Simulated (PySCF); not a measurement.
Gas-phase reaction: SnF₃ + H ⇌ SnHF₃

Method: PySCF energies plus ideal-gas RRHO corrections (1 bar). † marks an energy on the PBE0/def2-TZVP geometry and frequencies. MP2 and CCSD(T) freeze the core. Open shells (unrestricted): SnF₃ (multiplicity 2), H (multiplicity 2); the rest are closed-shell singlets. Sn: scalar-relativistic def2 core potential, no spin-orbit coupling. SnF₃, SnHF₃: computed as isolated molecules; such fragments, hydroxides, amides, oligomers or adducts are transient or little studied in the gas. MP2 isn't extrapolated to the basis-set limit; its ΔH°(298 K) is -289.4 kJ in def2-SVP and -301.4 kJ in def2-TZVPP. CCSD(T) isn't extrapolated to the basis-set limit; its ΔH°(298 K) is -301.9 kJ in def2-SVP and -313.1 kJ in def2-TZVPP. The harmonic model lacks anharmonicity and excited electronic states, which grow with temperature; levels with a mode under 35 cm⁻¹ are left out.

ΔH° and ΔS° at 298 K: BLYP/def2-TZVP† -273 kJ, -118 J/K; CCSD(T)/def2-SVP† -302 kJ, -118 J/K; MP2/def2-SVP† -289 kJ, -118 J/K.

With the heat capacities included, give log10 K (1 bar) at 500, 1200, 1400, 1800, 2000 K from BLYP/def2-TZVP†, CCSD(T)/def2-SVP†, MP2/def2-SVP†.


```tsv
T (K)	BLYP/def2-TZVP†	CCSD(T)/def2-SVP†	MP2/def2-SVP†
500	22.3	25.3	24.0
1200	5.5	6.7	6.2
1400	3.7	4.8	4.4
1800	1.5	2.3	1.9
2000	0.7	1.4	1.1
```
